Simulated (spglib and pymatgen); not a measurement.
```yaml
crystal:
  lattice:
    - [6.22536, 0.00000, 0.00000]
    - [-3.11268, 5.39132, 0.00000]
    - [0.00000, 0.00000, 8.33862]
  atoms:
    - { symbol: Tl, position: [0.33333, 0.66667, 0.82067] }
    - { symbol: Tl, position: [0.66667, 0.33333, 0.17933] }
    - { symbol: Tl, position: [0.00000, 0.00000, 0.50000] }
    - { symbol: Tl, position: [0.00000, 0.00000, 0.00000] }
    - { symbol: W, position: [0.33333, 0.66667, 0.31702] }
    - { symbol: W, position: [0.66667, 0.33333, 0.68298] }
    - { symbol: O, position: [0.82229, 0.17771, 0.75747] }
    - { symbol: O, position: [0.17771, 0.82229, 0.24253] }
    - { symbol: O, position: [0.82229, 0.64459, 0.75747] }
    - { symbol: O, position: [0.17771, 0.35541, 0.24253] }
    - { symbol: O, position: [0.35541, 0.17771, 0.75747] }
    - { symbol: O, position: [0.64459, 0.82229, 0.24253] }
    - { symbol: O, position: [0.66667, 0.33333, 0.46759] }
    - { symbol: O, position: [0.33333, 0.66667, 0.53241] }
```

**Question.** Write the same structure as an XYZ file.

**Answer.** 
```xyz
14
Lattice="6.2254 0.0000 0.0000 -3.1127 5.3913 0.0000 0.0000 0.0000 8.3386" Properties=species:S:1:pos:R:3 pbc="T T T"
Tl     0.0000     3.5942     6.8433
Tl     3.1127     1.7971     1.4954
Tl     0.0000     0.0000     4.1693
Tl     0.0000     0.0000     0.0000
W      0.0000     3.5942     2.6435
W      3.1127     1.7971     5.6951
O      4.5659     0.9581     6.3163
O     -1.4532     4.4332     2.0224
O      3.1127     3.4752     6.3163
O      0.0000     1.9161     2.0224
O      1.6594     0.9581     6.3163
O      1.4532     4.4332     2.0224
O      3.1127     1.7971     3.8991
O      0.0000     3.5942     4.4396
```

Coordinates from mp-19341 of the Materials Project (computed, not measured). By spglib and pymatgen, symprec 0.01 Å.
